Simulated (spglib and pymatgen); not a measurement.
## SnICl in Pnma

Space group Pnma (No. 62); a = 8.790 Å, b = 4.410 Å, c = 10.428 Å, α = β = γ = 90.00°

```
atom  site  symmetry       x       y       z
----  ----  --------  ------  ------  ------
Sn      4c       .m.  0.1310  0.7500  0.3516
I       4c       .m.  0.0102  0.2500  0.1734
Cl      4c       .m.  0.1410  0.2500  0.5523
```

In the conventional cell, repeated periodically, the Sn atom at (0.1310, 0.7500, 0.3516) of the first cell is removed; no atom relaxes.

Which space group has the crystal after this change?

Monoclinic, point group m (order 2, from 8), Pearson symbol mP11. Geometry alone; nothing is said of energy. Sites in one of the equivalent settings:

Space group Pm (No. 6); a = 8.790 Å, b = 4.410 Å, c = 10.428 Å, α = β = γ = 90.00°

```json
[
 {"atom": "Sn", "site": "1a", "symmetry": "m", "x": "0.8690", "y": "0.0000", "z": "0.6484"},
 {"atom": "Sn", "site": "1a", "symmetry": "m", "x": "0.3690", "y": "0.0000", "z": "0.8516"},
 {"atom": "Sn", "site": "1b", "symmetry": "m", "x": "0.6310", "y": "0.5000", "z": "0.1484"},
 {"atom": "I", "site": "1b", "symmetry": "m", "x": "0.4898", "y": "0.5000", "z": "0.6734"},
 {"atom": "I", "site": "1a", "symmetry": "m", "x": "0.5102", "y": "0.0000", "z": "0.3266"},
 {"atom": "I", "site": "1a", "symmetry": "m", "x": "0.0102", "y": "0.0000", "z": "0.1734"},
 {"atom": "I", "site": "1b", "symmetry": "m", "x": "0.9898", "y": "0.5000", "z": "0.8266"},
 {"atom": "Cl", "site": "1a", "symmetry": "m", "x": "0.1410", "y": "0.0000", "z": "0.5523"},
 {"atom": "Cl", "site": "1b", "symmetry": "m", "x": "0.8590", "y": "0.5000", "z": "0.4477"},
 {"atom": "Cl", "site": "1b", "symmetry": "m", "x": "0.3590", "y": "0.5000", "z": "0.0523"},
 {"atom": "Cl", "site": "1a", "symmetry": "m", "x": "0.6410", "y": "0.0000", "z": "0.9477"}
]
```

The structure is the DFT-relaxed one (GGA, GGA+U or r2SCAN) of Materials Project entry mp-571146. Worked out with spglib and pymatgen to 0.01 Å.
